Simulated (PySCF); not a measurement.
BeF, SMILES [F][Be+], charge +1.

The structure is a stationary point at PBE0-D3(BJ)/def2-TZVPD. The multiplicity is an assumed one; other spin states were not compared.

Calculation: TDA-ωB97X/def2-TZVPD run with PySCF.

Vertical excitations; the highest root listed may be one member of a degenerate set. Gas-phase values at a fixed geometry. State labels are in the subgroup C2v.

### Question
Estimate the UV-visible absorptions. (An estimate is asked for; the answer gives what the named calculation found.)

### Answer

| state | symmetry | energy (eV) | λ (nm) | f | main pairs |
|---|---|---|---|---|---|
| S1 | B1 | 7.08 | 175 | 0.029 | HOMO−1→LUMO (degenerate set) |
| S2 | B2 | 7.08 | 175 | 0.029 | HOMO→LUMO (degenerate set) |
| S3 | A1 | 8.65 | 143 | 0.010 | HOMO−2→LUMO 97 % |
| S4 | A2 | 10.53 | 118 | 0.000 | HOMO−1→LUMO+2 47 %, HOMO→LUMO+1 47 % |
| S5 | A1 | 10.53 | 118 | 0.000 | HOMO−1→LUMO+1 47 %, HOMO→LUMO+2 47 % |
| S6 | A2 | 10.57 | 117 | 0.000 | HOMO→LUMO+1 47 %, HOMO−1→LUMO+2 47 % |
| S7 | B2 | 12.13 | 102 | 0.036 | HOMO−2→LUMO+2 (degenerate set) |
| S8 | B1 | 12.13 | 102 | 0.036 | HOMO−2→LUMO+1 (degenerate set) |
| S9 | A1 | 12.81 | 97 | 0.282 | HOMO→LUMO+2 45 %, HOMO−1→LUMO+1 45 % |
| S10 | B1 | 13.93 | 89 | 0.100 | HOMO−1→LUMO+3 51 %, HOMO−1→LUMO+4 40 % |
| T1 | B1 | 7.15 | 173 | 0 | HOMO−1→LUMO (degenerate set) |
| T2 | B2 | 7.15 | 173 | 0 | HOMO→LUMO (degenerate set) |
| T3 | A1 | 8.40 | 148 | 0 | HOMO−2→LUMO 98 % |
| T4 | A1 | 10.23 | 121 | 0 | HOMO−1→LUMO+1 47 %, HOMO→LUMO+2 47 % |
Triplets are in the Tamm–Dancoff approximation.
